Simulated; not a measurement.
The lowest singlet and triplet of C2H4 (SMILES [CH]C); geometries from B3LYP-D3(BJ)/def2-TZVP, each state relaxed from the structure named, with no frequency check.
Singlet (charge 0, multiplicity 1):
```xyz
6

C      0.7592    -0.4155     0.0414
C     -0.5569     0.1806    -0.0839
H      1.4807     0.4228     0.1017
H     -0.6487     0.2931     1.0300
H     -1.3622    -0.4943    -0.3768
H     -0.6836     1.1877    -0.4998
```

```
level                                     gap E(singlet) − E(triplet), vertical, at the singlet's geometry (kJ/mol)
----------------------------------------  -------------------------------------------------------------------------
R-HF/cc-pVDZ                                                                                                   17.4
R-HF/cc-pVTZ                                                                                                   15.0
U-HF/cc-pVTZ (spin-contaminated)                                                                               -9.0
R-HF/cc-pVQZ                                                                                                   14.1
U-HF/cc-pVQZ (spin-contaminated)                                                                               -9.6
U-SVWN5/def2-TZVPP (spin-contaminated)                                                                        -56.3
R-PBE/def2-TZVPP                                                                                              -45.7
U-PBE/def2-TZVPP (spin-contaminated)                                                                          -51.5
R-r2SCAN/def2-TZVPP                                                                                           -20.7
R-B3LYP/def2-TZVPP                                                                                            -59.1
U-B3LYP/def2-TZVPP (spin-contaminated)                                                                        -62.5
R-PBE0/def2-TZVPP                                                                                             -37.0
U-PBE0/def2-TZVPP (spin-contaminated)                                                                         -45.4
U-BHLYP/def2-TZVPP (spin-contaminated)                                                                        -57.5
U-wB97X-V/def2-TZVPP (spin-contaminated)                                                                      -68.7
U-wB97M-V/def2-TZVPP                                                                                          -72.3
U-B2PLYP/def2-TZVPP (spin-contaminated)                                                                       -57.4
U-MP2/cc-pVDZ (spin-contaminated)                                                                             -29.3
R-MP2/cc-pVTZ                                                                                                 -46.4
U-MP2/cc-pVTZ (spin-contaminated)                                                                             -36.4
R-SCS-MP2/cc-pVDZ                                                                                             -49.3
U-SCS-MP2/cc-pVDZ (spin-contaminated)                                                                         -40.7
R-SCS-MP2/cc-pVTZ                                                                                             -66.4
U-SCS-MP2/cc-pVQZ (spin-contaminated)                                                                         -55.8
R-CCSD/cc-pVTZ                                                                                                -54.0
R-CCSD/cc-pVQZ                                                                                                -56.6
U-CCSD/cc-pVQZ (spin-contaminated)                                                                            -54.3
R-CCSD(T)/cc-pVDZ                                                                                             -49.2
R-CCSD(T)/cc-pVTZ                                                                                             -59.1
U-CCSD(T)/cc-pVTZ (spin-contaminated)                                                                         -56.1
R-CCSD(T)/cc-pVQZ                                                                                             -61.9
R-CCSDT/cc-pVDZ                                                                                               -49.8
SA-CASSCF(2,2)/cc-pVDZ                                                                                        -28.0
SA-CASSCF(2,2)/cc-pVTZ                                                                                        -33.2
SA-CASSCF(2,2)/cc-pVQZ                                                                                        -34.5
SC-NEVPT2 on SA-CASSCF(2,2)/cc-pVTZ                                                                           -55.2
SC-NEVPT2 on SA-CASSCF(2,2)/cc-pVQZ                                                                           -58.6
FIC-NEVPT4(SD) on SA-CASSCF(2,2)/cc-pVTZ                                                                      -57.0
FIC-MRCISD+Q on SA-CASSCF(2,2)/cc-pVDZ                                                                        -47.9
FIC-MRCISD+Q on SA-CASSCF(2,2)/cc-pVTZ                                                                        -58.0
```

The rows run from -72.3 (U-wB97M-V/def2-TZVPP) to 17.4 kJ/mol (R-HF/cc-pVDZ). In cc-pVQZ the value moves R-HF 14.1, R-CCSD -56.6, R-CCSD(T) -61.9, a shift of -76.0 from R-HF to R-CCSD(T). From cc-pVDZ to cc-pVQZ R-CCSD(T) changes by -12.6.

A positive gap puts the triplet lower; no zero-point energy. R- takes a restricted singlet. U- takes an unrestricted singlet (broken symmetry where lower, unprojected). The triplet is unrestricted in single-reference levels. Active spaces average the two states.

Frozen-core correlation.

Doubts at one or more of the structures used: a restricted determinant that unrestricted orbitals would lower (R-HF/cc-pVDZ, R-HF/cc-pVTZ, R-HF/cc-pVQZ, R-PBE/def2-TZVPP, R-r2SCAN/def2-TZVPP, R-B3LYP/def2-TZVPP, R-PBE0/def2-TZVPP, R-MP2/cc-pVTZ, R-SCS-MP2/cc-pVDZ, R-SCS-MP2/cc-pVTZ, R-CCSD/cc-pVTZ, R-CCSD/cc-pVQZ, R-CCSD(T)/cc-pVDZ, R-CCSD(T)/cc-pVTZ, R-CCSD(T)/cc-pVQZ, R-CCSDT/cc-pVDZ); T1 above 0.05 (U-CCSD/cc-pVQZ (spin-contaminated), U-CCSD(T)/cc-pVTZ (spin-contaminated)).

Run with an electronic-structure code. Each number belongs to the level named beside it.
